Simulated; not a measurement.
Dissociation curve of GaH, singlet.

Levels: CASSCF(4,5)/def2-TZVP; RCCSD = CCSD on RHF/def2-TZVP, cores with 3d frozen.

The active space was taken from AVAS on the full valence shells. The lowest solution found at each distance is kept, so the active orbitals can change their character along the curve. Natural occupation numbers of the active orbitals and the T1 diagnostic of RCCSD:

```tsv
R / Å	occupations	T1
1.25	1.99 1.88 0.06 0.06 0.01	0.010
1.33	1.99 1.88 0.06 0.06 0.01	0.010
1.43	1.99 1.89 0.06 0.06 0.02	0.010
1.52	1.98 1.89 0.05 0.05 0.02	0.011
1.59	1.98 1.89 0.05 0.05 0.02	0.011
1.62	1.98 1.89 0.05 0.05 0.02	0.011
1.68	1.98 1.89 0.05 0.05 0.03	0.012
1.74	1.97 1.89 0.05 0.05 0.03	0.013
1.80	1.97 1.90 0.05 0.05 0.03	0.013
1.82	1.97 1.90 0.05 0.05 0.03	0.014
1.93	1.96 1.90 0.05 0.05 0.04	0.016
2.06	1.96 1.90 0.05 0.05 0.05	0.019
2.30	1.94 1.89 0.08 0.04 0.04	0.027
2.54	1.93 1.87 0.11 0.04 0.04	0.039
2.73	1.93 1.84 0.15 0.04 0.04	0.051
2.98	1.92 1.79 0.20 0.04 0.04	0.071
3.40	1.92 1.66 0.34 0.04 0.04	—
3.70	1.93 1.54 0.46 0.04 0.04	—
4.12	1.93 1.38 0.62 0.04 0.04	—
```

Dashes: no converged value, or the column stops at the first point that the program doubted or that broke a chosen test of continuity, which isn't proof of a fault.

The T1 diagnostic of CCSD on the restricted reference of RCCSD exceeds 0.045 at 2.73 to 6.71 Å.
